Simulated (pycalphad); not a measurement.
CALPHAD calculation (pycalphad, COST 507 light-alloy database (1999)), 1 atm. The database dates from 1999; later assessments differ in places, in temperatures and in the compounds included. Kinetics are ignored, which matters at the lower temperatures.

**Question.** How does the equilibrium phase assembly of Al-9.3Ta (at.%) change on cooling from 1577 °C to 227 °C?

**Answer.** 
```csv
T (°C),phases above,phases below
1516.9,LIQUID,AL3M_D022 + LIQUID
660.9,AL3M_D022 + LIQUID,AL3M_D022 + FCC_A1
```
Changes were sought between steps of 50 K, so a narrower field can be missed.

Database names, with the compositions (at.%) that they take in these runs: AL3M_D022: Al 75 Ta 25. FCC_A1 is fcc.
